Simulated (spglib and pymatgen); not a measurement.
This cell was written in a non-standard basis with a shifted origin.

```yaml
crystal:
  lattice:
    - [5.57787, 3.05051, -2.79302]
    - [3.08773, -1.60492, 1.71757]
    - [4.89404, -3.81326, -3.59317]
  atoms:
    - { symbol: Ba, position: [0.26337, 0.37132, 0.80676] }
    - { symbol: Ni, position: [0.26337, 0.37132, 0.30676] }
    - { symbol: O, position: [0.97499, 0.12974, 0.69253] }
    - { symbol: O, position: [0.26337, 0.87132, 0.30676] }
    - { symbol: O, position: [0.55175, 0.12974, 0.40415] }
    - { symbol: O, position: [0.97499, 0.61290, 0.20937] }
    - { symbol: O, position: [0.55175, 0.61290, 0.92099] }
    - { symbol: Pr, position: [0.66877, 0.87132, 0.10406] }
    - { symbol: Pr, position: [0.85797, 0.87132, 0.50946] }
```

Problem. Determine the space group and list the independent atoms.

Solution. Orthorhombic, point group mmm, Pearson symbol oI18; the primitive cell holds 9 atoms. Sites, in one of the equivalent choices of origin:

Space group Immm (No. 71); a = 3.881 Å, b = 6.029 Å, c = 11.894 Å, α = β = γ = 90.00°

```tsv
atom	site	symmetry	x	y	z
Ba	2a	mmm	0.0000	0.0000	0.0000
Pr	4j	mm2	0.0000	0.5000	0.2027
Ni	2c	mmm	0.0000	0.0000	0.5000
O	2d	mmm	0.0000	0.5000	0.0000
O	8l	m..	0.0000	0.2416	0.3558
```

Coordinates from mp-18802 of the Materials Project (computed, not measured). Worked out with spglib and pymatgen to 0.01 Å.
